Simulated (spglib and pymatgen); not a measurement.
## NdInNi in P-62m

Space group P-62m (No. 189); a = b = 7.5719 Å, c = 3.8725 Å, α = β = 90.00°, γ = 120.00°

```json
[
 {"atom": "Nd", "site": "3g", "symmetry": "m2m", "x": "0.4162", "y": "0.4162", "z": "0.5000"},
 {"atom": "In", "site": "3f", "symmetry": "m2m", "x": "0.0000", "y": "0.2467", "z": "0.0000"},
 {"atom": "Ni", "site": "1b", "symmetry": "-62m", "x": "0.0000", "y": "0.0000", "z": "0.5000"},
 {"atom": "Ni", "site": "2c", "symmetry": "-6..", "x": "0.3333", "y": "0.6667", "z": "0.0000"}
]
```

Problem. Decompose the zone-centre vibrations into irreducible representations and say which are IR or Raman active.

Solution. Point group -6m2, 9 atoms in the primitive cell, 27 modes. Γ = 2A1' + 2A2' + 7E' + A1'' + 4A2'' + 2E''. Acoustic: E' + A2''. IR active: 6E' + 3A2''. Raman active: 2A1' + 6E' + 2E''. Silent: 2A2' + A1''. (Labels as in phonopy's character tables, standard setting.)

Problem. Can this crystal be polar, piezoelectric or chiral, and how many independent tensor components has it?

Solution. 
```
Property                                                                               Result
------------------------  -------------------------------------------------------------------
Point group                                                                              -6m2
Centre of inversion                                                                        no
Chiral (Sohncke) group                                                                     no
Spontaneous polarisation                                                            forbidden
Dielectric tensor                                       2 independent; non-zero ε11, ε22, ε33
Piezoelectric tensor                                    1 independent; non-zero d11, d12, d26
Elastic tensor            5 independent; non-zero C11, C12, C13, C22, C23, C33, C44, C55, C66
```

(Cartesian frame: a along x, b in the xy plane; Voigt indices.)

Structure: Materials Project mp-1078673, relaxed with DFT. Worked out with spglib and pymatgen to 0.01 Å.
